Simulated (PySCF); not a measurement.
Gas-phase reaction: Br₂ + C₃H₆ (cyclic) → 2 HBr + C₃H₄ (propyne)

Computed with PySCF and rigid-rotor harmonic-oscillator thermochemistry at 1 bar. The comparison is the NASA 1993 polynomial table, which mixes measured and estimated data. † marks an energy on the PBE0/def2-TZVP geometry and frequencies; other levels use their own. CCSD(T) freezes the core. 6-31G* has spherical d functions here. All species are closed-shell singlets. B3LYP is the form with VWN-RPA correlation. Br: all electrons, no relativistic terms. CCSD(T) isn't extrapolated to the basis-set limit; its ΔH°(298 K) is 11.8 kJ in def2-SVP and 15.4 kJ in def2-TZVPP. The harmonic model lacks anharmonicity and excited electronic states, which grow with temperature; levels with a mode under 35 cm⁻¹ are left out.

log10 K (1 bar standard state):

```tsv
T (K)	table	B3LYP/6-31G*	B3LYP/def2-TZVP†	CCSD(T)/def2-SVP†	PBE/def2-SVP
500	5.8	2.7	6.2	7.4	2.3
800	7.0	5.1	7.3	8.0	4.8
1200	7.7	6.4	7.9	8.4	6.2
1400	7.9	6.8	8.0	8.5	6.6
1800	8.1	7.3	8.2	8.6	7.1
```
Ten kJ in ΔG° is worth 1.04 decades in K at 500 K and 0.29 at 1800 K.
